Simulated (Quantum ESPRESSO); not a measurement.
```
MgSr2H6
1.0
    5.42069     0.00000     0.00000
   -2.71034     4.69445     0.00000
    0.00000     0.00000     4.27224
Sr Mg H
2 1 6
Direct
  0.66667   0.33333   0.26309
  0.33333   0.66667   0.73691
  0.00000   0.00000   0.00000
  0.82201   0.64401   0.76414
  0.17799   0.35599   0.23586
  0.35599   0.17799   0.76414
  0.64401   0.82201   0.23586
  0.82201   0.17799   0.76414
  0.17799   0.82201   0.23586
```
The cell was made here from a computed Materials Project entry: strained by +2 % along the unique axis and by -1 % across it, atoms relaxed (PBE without dispersion, pw.x of a modified build of Quantum ESPRESSO, symmetry kept). The parent is Sr2MgH6 in P-3m1; whether this form has been observed was not checked. Stability against distortions was not tested.

A lattice sum over point charges, one formal value an element (Sr +2, Mg +2, H -1), with no Sternheimer factor, costs far less than a self-consistent run. Taken along the main axis of each site's self-consistent tensor, it gives:

```tsv
site	V along that axis, point charges (a.u.)
Sr (atoms 1, 2)	-0.013
Mg (atom 3)	0.002
H (atoms 4, 5, 6, 7, 8, 9)	0.049
```

### Question
How do the values of the PAW reconstruction of the field gradient on a scalar-relativistic PBE ground state (Quantum ESPRESSO, JTH datasets) compare?

### Answer
```
site  Vzz, PAW (a.u.)  PAW over point charges
----  ---------------  ----------------------
Sr             -0.254                      19
Mg              0.092                       –
H               0.030                     0.6
```
  Cores are frozen. Against all-electron runs on small test molecules, this scheme's |Vzz| missed by −3 to +1 % on H. Sr, Mg had no test against all-electron runs.
